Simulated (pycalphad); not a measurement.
## Effect of Cu content in Zn-Cu

CALPHAD calculation (pycalphad, COST 507 light-alloy database (1999)), 1 atm. The database dates from 1999; later assessments differ in places, in temperatures and in the compounds included. Phase fractions are per mole of atoms.

| alloy | liquidus (K) | first solid | solidus (K) | phases at 570 K |
|---|---|---|---|---|
| Zn-11.21Cu (wt.%) | 870 | hcp | 694 | hcp 0.84, hcp (Zn) 0.16 |
| Zn-33.86Cu (wt.%) | 1094 | CUZN_GAMMA | 1034 | CUZN_GAMMA 1.00 |
| Zn-45.29Cu (wt.%) | ? | ? | ? | ? |

Problem. Complete the blanks.

Solution. 
- Zn-45.29Cu (wt.%), liquidus (K): 1127
- Zn-45.29Cu (wt.%), first solid: bcc
- Zn-45.29Cu (wt.%), solidus (K): 1116
- Zn-45.29Cu (wt.%), phases at 570 K: CUZN_GAMMA 0.55, ordered bcc (B2) 0.45

Database names, with the compositions (at.%) that they take in these runs: CUZN_GAMMA: Zn 56-66 Cu 34-44. In Cu-Zn the hcp model also describes the ε phase near CuZn₄.
